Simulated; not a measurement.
An input for the program (BaTiO3 (Barioperovskite)):

```yaml
crystal:
  lattice:
    - [3.9855, 0.0, 0.0]
    - [0.0, 2.8369, 2.84515]
    - [0.0, -2.8369, 2.84515]
  atoms:
    - { symbol: Ba, position: [0.0, 0.0, 0.0] }
    - { symbol: Ti, position: [0.5, 0.5124, 0.5124] }
    - { symbol: O, position: [0.0, 0.4874, 0.4874] }
    - { symbol: O, position: [0.5, 0.50524, 0.99184] }
    - { symbol: O, position: [0.5, 0.99184, 0.50524] }
kpoints:
  mp_grid: { grid: [4, 4, 4] }
hamiltonian:
  xc: lda
  pseudopotentials: { kind: paw, paw: { folder: soft_1 }, xc_functional: pbe }
scf:
  occupations: { method: fixed }
gw:
  n_empty_bands: 104
  ecut_chi: 150
  qp_bands: [v1, c1]
  qp_kpoints: []
  bse:
    transition_bands: [v9, c5]
    qp_source: scissors
    spin: singlet
    broadening: 0.15
    e_max: 8
    de: 0.05
    n_excitons: 12
    scissors: 0.0
```

```sh
dft run input.yaml --threads 3 --pin off --max-ram 92160MiB --backend cuda --events-out ev --progress --plain --runs-dir out --devices 1 --max-vram 13GiB
```

How long will it take on 1 × NVIDIA H100 80GB HBM3 (shared by 6 runs) with 3 threads of AMD EPYC 7R13 (Zen 3), shared host, and how much memory?

It took 19 s; on shared hardware allow 9.3 s to 37 s. Peak host memory was 1.3 GiB. The sizes that set the cost: 1249 plane waves a state, 21 irreducible k points, 124 bands summed, 255 plane waves in the screening, 2880 rows in the electron-hole matrix and 9 SCF cycles.

The kernel grows as the square of the matrix size, and full diagonalisation as its cube.

[Paths, hosts, dates, memory and timing lines, banners, echoed tables and standing remarks are left out of the program output.]

[Logs are printed without paths, hosts, clocks, repeated set-up lines and the standing remarks that a program may print on its own settings, such as how far it seeks lower states.]

[Runs of the session that timed out or met a known fault of the program may be left out.]

[Cells called generated may have been cut or substituted from an entry of the Crystallography Open Database or the Materials Project.]

[Hosts, paths, dates, database ids (printed as entryN), source tags and the programs' standing remarks are cut or masked in the printed files.]
